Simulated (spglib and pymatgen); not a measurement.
TmBiTe₃ in R3m

Space group R3m, hexagonal axes (No. 160); a = b = 4.384 Å, c = 32.025 Å, α = β = 90.00°, γ = 120.00°

| atom | site | symmetry | x | y | z |
|---|---|---|---|---|---|
| Tm | 3a | 3m | 0.0000 | 0.0000 | 0.6026 |
| Bi | 3a | 3m | 0.0000 | 0.0000 | 0.3976 |
| Te | 3a | 3m | 0.0000 | 0.0000 | 0.9956 |
| Te | 3a | 3m | 0.0000 | 0.0000 | 0.7844 |
| Te | 3a | 3m | 0.0000 | 0.0000 | 0.2198 |

Task: Generate every atomic position in the conventional cell.

Result: 15 atoms, in fractional coordinates:

| atom | x | y | z |
|---|---|---|---|
| Tm | 0.0000 | 0.0000 | 0.6026 |
| Tm | 0.3333 | 0.6667 | 0.2693 |
| Tm | 0.6667 | 0.3333 | 0.9359 |
| Bi | 0.0000 | 0.0000 | 0.3976 |
| Bi | 0.3333 | 0.6667 | 0.0643 |
| Bi | 0.6667 | 0.3333 | 0.7309 |
| Te | 0.0000 | 0.0000 | 0.9956 |
| Te | 0.3333 | 0.6667 | 0.6623 |
| Te | 0.6667 | 0.3333 | 0.3289 |
| Te | 0.0000 | 0.0000 | 0.7844 |
| Te | 0.3333 | 0.6667 | 0.4511 |
| Te | 0.6667 | 0.3333 | 0.1177 |
| Te | 0.0000 | 0.0000 | 0.2198 |
| Te | 0.3333 | 0.6667 | 0.8865 |
| Te | 0.6667 | 0.3333 | 0.5531 |

Structure: Materials Project mp-1216578, relaxed with DFT. By spglib and pymatgen, symprec 0.01 Å.
